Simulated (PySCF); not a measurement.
Gas-phase reaction: SiCl2F2 + SiH2F → 2 SiHF + F + Cl2

Computed with PySCF and rigid-rotor harmonic-oscillator thermochemistry at 1 bar. † marks an energy on the PBE0/def2-TZVP geometry and frequencies; other levels use their own. MP2 and CCSD(T) freeze the core. Open shells (unrestricted): SiH2F (multiplicity 2), F (multiplicity 2, electronic degeneracy 6); the rest are closed-shell singlets. Spin-orbit splitting is ignored; it lowers the true energy and changes the entropy of F. B3LYP is the form with VWN-RPA correlation. SiH2F, SiHF: computed as isolated molecules; such fragments, hydroxides, amides, oligomers or adducts are transient or little studied in the gas. MP2 isn't extrapolated to the basis-set limit; its ΔH°(298 K) is 1101.1 kJ in def2-SVP and 1146.2 kJ in def2-TZVPP. CCSD(T) isn't extrapolated to the basis-set limit; its ΔH°(298 K) is 1016.6 kJ in def2-SVP and 1066.0 kJ in def2-TZVPP. The harmonic model lacks anharmonicity and excited electronic states, which grow with temperature; levels with a mode under 35 cm⁻¹ are left out.

ΔH° and ΔS° at 298 K: B3LYP/def2-TZVP† 1037 kJ, 289 J/K; BLYP/def2-TZVP† 1004 kJ, 289 J/K; CCSD(T)/def2-SVP† 1017 kJ, 289 J/K; M06-2X/def2-TZVP† 1090 kJ, 289 J/K; MP2/def2-SVP† 1101 kJ, 289 J/K; PBE/def2-SVP 1062 kJ, 287 J/K.

Question: With the heat capacities included, give log10 K (1 bar) at 800, 1400, 1600, 1800, 2000 K from B3LYP/def2-TZVP†, BLYP/def2-TZVP†, CCSD(T)/def2-SVP†, M06-2X/def2-TZVP†, MP2/def2-SVP†, PBE/def2-SVP.

Answer: 
```
T (K)  B3LYP/def2-TZVP†  BLYP/def2-TZVP†  CCSD(T)/def2-SVP†  M06-2X/def2-TZVP†  MP2/def2-SVP†  PBE/def2-SVP
-----  ----------------  ---------------  -----------------  -----------------  -------------  ------------
800               -52.7            -50.5              -51.3              -56.2          -56.9         -54.4
1400              -23.8            -22.6              -23.1              -25.8          -26.2         -24.8
1600              -19.0            -18.0              -18.4              -20.8          -21.1         -19.9
1800              -15.3            -14.4              -14.7              -16.9          -17.2         -16.1
2000              -12.4            -11.5              -11.8              -13.8          -14.1         -13.1
```
